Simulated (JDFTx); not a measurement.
An input for a modified build of JDFTx (Cs2O monolayer, linear PCM (GLSSA13), water, 1 M NaCl; bohr, hartree) and the course of its log:

```
lattice \
  7.9329379715 -3.9664689763 0.0000000000 \
  0.0000000000 6.8701258011 0.0000000000 \
  0.0000000000 0.0000000000 35.9047963679
coords-type Lattice
ion Cs 0.0000000000 0.0000000000 -0.0801793622 0
ion Cs 0.3333333333 0.6666666667 0.0801793622 0
ion O 0.6666666667 0.3333333333 0.0000000000 0
ion-species pseudo/cs_pbe_v1.upf
ion-species pseudo/o_pbe_v1.2.upf
elec-cutoff 20 100
elec-ex-corr gga-PBE
coulomb-interaction Slab 001
coulomb-truncation-embed 0 0 0
kpoint-folding 6 6 1
elec-smearing Fermi 0.003
elec-n-bands 17
target-mu -0.023520
electronic-scf nIterations 100 energyDiffThreshold 1e-07
fluid LinearPCM
pcm-variant GLSSA13
fluid-solvent H2O
fluid-cation Na+ 1
fluid-anion Cl- 1
fluid-minimize nIterations 400 knormThreshold 1e-11
wavefunction read f0.wfns
elec-initial-eigenvals f0.eigenvals
elec-initial-fillings read f0.fillings
fluid-initial-state f0.fluidState
dump-name f0_u0.$VAR
dump End State Ecomponents EigStats BandEigs Forces ElecDensity IonicPositions Fillings Kpoints Dtot FluidDebug BoundCharge FluidDensity
```

```
[one cycle in 5 is shown, and the last three; fluid-solver lines are left out]
	FillingsUpdate:  mu: -0.023520000  nElectrons: 24.334757
SCF: Cycle:  0   G: -56.339866990649256   dG: -7.211e-03   |Residual|: 9.892e-03   |deigs|: 4.064e-09
	FillingsUpdate:  mu: -0.023520000  nElectrons: 24.049316
SCF: Cycle:  5   G: -56.333287762583083   dG: +6.408e-05   |Residual|: 4.605e-03   |deigs|: 1.210e-03
	FillingsUpdate:  mu: -0.023520000  nElectrons: 24.061527
SCF: Cycle: 10   G: -56.333562553124850   dG: +7.542e-04   |Residual|: 2.727e-03   |deigs|: 2.501e-03
	FillingsUpdate:  mu: -0.023520000  nElectrons: 24.055039
SCF: Cycle: 15   G: -56.333382639797954   dG: -1.526e-05   |Residual|: 3.100e-03   |deigs|: 1.168e-04
	FillingsUpdate:  mu: -0.023520000  nElectrons: 24.060765
SCF: Cycle: 20   G: -56.333454890116897   dG: +1.819e-02   |Residual|: 3.762e-03   |deigs|: 9.313e-03
	FillingsUpdate:  mu: -0.023520000  nElectrons: 24.058425
SCF: Cycle: 25   G: -56.333405292230211   dG: +3.652e-05   |Residual|: 3.298e-03   |deigs|: 2.943e-04
	FillingsUpdate:  mu: -0.023520000  nElectrons: 24.543226
SCF: Cycle: 30   G: -56.345317534087101   dG: -1.198e-02   |Residual|: 1.545e-02   |deigs|: 7.769e-03
	FillingsUpdate:  mu: -0.023520000  nElectrons: 24.063066
SCF: Cycle: 35   G: -56.333578504413595   dG: +3.988e-03   |Residual|: 3.095e-03   |deigs|: 4.014e-03
	FillingsUpdate:  mu: -0.023520000  nElectrons: 24.050707
SCF: Cycle: 40   G: -56.333317346003504   dG: +3.988e-06   |Residual|: 2.681e-03   |deigs|: 7.282e-05
	FillingsUpdate:  mu: -0.023520000  nElectrons: 24.609752
SCF: Cycle: 45   G: -56.347436986367022   dG: -1.353e-02   |Residual|: 1.655e-02   |deigs|: 5.766e-03
	FillingsUpdate:  mu: -0.023520000  nElectrons: 24.063782
SCF: Cycle: 50   G: -56.333598718220792   dG: +1.146e-04   |Residual|: 2.255e-03   |deigs|: 6.861e-04
	FillingsUpdate:  mu: -0.023520000  nElectrons: 24.052759
SCF: Cycle: 55   G: -56.333398743581398   dG: -2.767e-05   |Residual|: 2.253e-03   |deigs|: 1.052e-04
	FillingsUpdate:  mu: -0.023520000  nElectrons: 24.038376
SCF: Cycle: 60   G: -56.333126734894719   dG: +1.263e-04   |Residual|: 2.559e-03   |deigs|: 6.893e-04
	FillingsUpdate:  mu: -0.023520000  nElectrons: 24.054438
SCF: Cycle: 65   G: -56.333419145239084   dG: +2.144e-05   |Residual|: 3.032e-03   |deigs|: 1.122e-04
	FillingsUpdate:  mu: -0.023520000  nElectrons: 24.046302
SCF: Cycle: 70   G: -56.333291606437513   dG: +4.673e-05   |Residual|: 2.348e-03   |deigs|: 2.242e-04
	FillingsUpdate:  mu: -0.023520000  nElectrons: 24.045867
SCF: Cycle: 75   G: -56.333286044844805   dG: -2.201e-05   |Residual|: 2.164e-03   |deigs|: 1.094e-04
	FillingsUpdate:  mu: -0.023520000  nElectrons: 24.045485
SCF: Cycle: 80   G: -56.333276608434957   dG: +4.227e-05   |Residual|: 2.381e-03   |deigs|: 2.673e-04
	FillingsUpdate:  mu: -0.023520000  nElectrons: 24.038788
SCF: Cycle: 85   G: -56.333148820546270   dG: +3.401e-05   |Residual|: 2.565e-03   |deigs|: 2.374e-04
	FillingsUpdate:  mu: -0.023520000  nElectrons: 24.052262
SCF: Cycle: 90   G: -56.333397115277876   dG: +1.123e-02   |Residual|: 2.374e-03   |deigs|: 6.252e-03
	FillingsUpdate:  mu: -0.023520000  nElectrons: 24.057303
SCF: Cycle: 95   G: -56.333488758554992   dG: -1.736e-05   |Residual|: 2.080e-03   |deigs|: 9.355e-05
	FillingsUpdate:  mu: -0.023520000  nElectrons: 24.055120
SCF: Cycle: 97   G: -56.333451748750896   dG: +4.052e-05   |Residual|: 2.080e-03   |deigs|: 1.576e-04
	FillingsUpdate:  mu: -0.023520000  nElectrons: 24.051360
SCF: Cycle: 98   G: -56.333385242652845   dG: +6.651e-05   |Residual|: 2.131e-03   |deigs|: 3.766e-04
	FillingsUpdate:  mu: -0.023520000  nElectrons: 24.051817
SCF: Cycle: 99   G: -56.333394174418430   dG: -8.932e-06   |Residual|: 2.125e-03   |deigs|: 6.388e-05
SCF: None of the convergence criteria satisfied after 100 iterations.
IonicMinimize: Iter:   0  G: -56.333394174418430  |grad|_K:  0.000e+00
IonicMinimize: Converged (|grad|_K<1.000000e-04).
```

This run gave no converged result. The electronic loop ended without meeting its threshold, so the last energy, electron count and forces aren't results.
